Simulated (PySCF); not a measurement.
Gas-phase reaction: SiF3OH = SiF2 + O + F + H

Energies from PySCF, thermal terms from the rigid-rotor harmonic-oscillator model, ideal gas at 1 bar. † marks an energy on the PBE0/def2-TZVP geometry and frequencies; other levels use their own. MP2 and CCSD(T) freeze the core. Open shells (unrestricted): O (multiplicity 3, electronic degeneracy 9), F (multiplicity 2, electronic degeneracy 6), H (multiplicity 2); the rest are closed-shell singlets. Spin-orbit splitting is ignored; it lowers the true energy and changes the entropy of O, F. B3LYP is the form with VWN-RPA correlation. SiF3OH: computed as isolated molecules; such fragments, hydroxides, amides, oligomers or adducts are transient or little studied in the gas. MP2 isn't extrapolated to the basis-set limit; its ΔH°(298 K) is 1388.1 kJ in def2-SVP and 1493.8 kJ in def2-TZVPP. CCSD(T) isn't extrapolated to the basis-set limit; its ΔH°(298 K) is 1319.8 kJ in def2-SVP and 1423.7 kJ in def2-TZVPP. The harmonic model lacks anharmonicity and excited electronic states, which grow with temperature; levels with a mode under 35 cm⁻¹ are left out. Internal rotation in SiF3OH is treated as a harmonic vibration of one conformer, which makes the entropy rough.

| level | ΔE electronic, kJ | ΔH°(298 K), kJ | ΔS°(298 K), J/K | ΔG°(1800 K), kJ |
|---|---|---|---|---|
| B3LYP/def2-TZVP† | 1447 | 1409 | 378 | 716 |
| CCSD(T)/def2-TZVPP† | 1461 | 1424 | 378 | 730 |
| HF/def2-TZVP† | 1113 | 1076 | 378 | 382 |
| M06-2X/def2-TZVP† | 1500 | 1462 | 378 | 769 |
| MP2/def2-SVP† | 1425 | 1388 | 378 | 694 |
| PBE/def2-SVP | 1454 | 1419 | 374 | 733 |
| PBE/def2-TZVP† | 1479 | 1441 | 378 | 748 |
ΔH° is lowest at HF/def2-TZVP† and highest at M06-2X/def2-TZVP†. No reference value is set beside these.
